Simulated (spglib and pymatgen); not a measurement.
The cell below is in an arbitrary setting: basis, origin, orientation and order of atoms are not standard.

```yaml
crystal:
  lattice:
    - [0.66341, -4.37222, -5.43147]
    - [-5.61286, -3.15898, 0.34261]
    - [-8.11655, 1.44208, 1.74885]
  atoms:
    - { symbol: Eu, position: [0.34985, 0.93404, 0.91945] }
    - { symbol: Eu, position: [0.02887, 0.35466, 0.09847] }
    - { symbol: O, position: [0.50713, 0.16816, 0.31719] }
    - { symbol: O, position: [0.87159, 0.12054, 0.70073] }
    - { symbol: O, position: [0.50713, 0.64908, 0.83627] }
    - { symbol: O, position: [0.35849, 0.61275, 0.42809] }
    - { symbol: O, position: [0.02023, 0.67595, 0.58983] }
    - { symbol: O, position: [0.87159, 0.63962, 0.18165] }
    - { symbol: Se, position: [0.75746, 0.17346, 0.82706] }
    - { symbol: Se, position: [0.62126, 0.11524, 0.19086] }
```

Problem. What is the symmetry of this crystal? Give space group, standard cell and sites.

Solution. Monoclinic, point group 2/m, Pearson symbol mP10; the primitive cell holds 10 atoms. Sites, in one of the equivalent choices of origin:

Space group P2₁/m (No. 11); a = 4.4319 Å, b = 5.4236 Å, c = 6.4499 Å, α = γ = 90.00°, β = 106.73°

```csv
atom,site,symmetry,x,y,z
Eu,2e,m,0.6605,0.2500,0.2998
Se,2e,m,0.0681,0.7500,0.1528
O,2e,m,0.3309,0.2500,0.8875
O,4f,1,0.1822,0.5095,0.3320
```

Structure: Materials Project mp-755177, relaxed with DFT. Worked out with spglib and pymatgen to 0.01 Å.
